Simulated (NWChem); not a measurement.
Molecule: C2H4ClFSi; SMILES F/C(Cl)=C\[SiH3]

All runs: NWChem. Medium grid unless said otherwise, to which SCAN and Minnesota functionals are sensitive. The geometry was optimised at B3LYP/6-31G* (spherical d). Hybrids' shares of exact exchange are those that their runs print; pure functionals count as 0. The functionals differ in more than this share.

| row | share of exact exchange | orbital gap (eV) |
|---|---|---|
| PBE/def2-TZVP | 0.00 | 4.78 |
| BLYP/def2-TZVP | 0.00 | 4.77 |
| B3LYP/def2-TZVP | 0.20 | withheld |
| M06-2X/def2-TZVP | 0.54 | 9.00 |
| Hartree-Fock/def2-TZVP | 1.00 | 13.19 |

Q: Fit a straight line of the last column on the one before it, predict the withheld value, and compare with the run.

A: 
1. Means of the 4 shown rows: x = 0.385, y = 7.935. Slope Σ(x − x̄)(y − ȳ)/Σ(x − x̄)² = 5.830/0.6987 = 8.344; intercept 4.723.
2. The shown rows scatter about the line by 0.135 (root mean square); the largest residual is -0.23, at M06-2X/def2-TZVP.
3. At x = 0.20 (B3LYP/def2-TZVP; inside the shown range) the line gives 6.39.
4. The run gives 6.46, +0.07 from the line, 0.5 times the scatter.
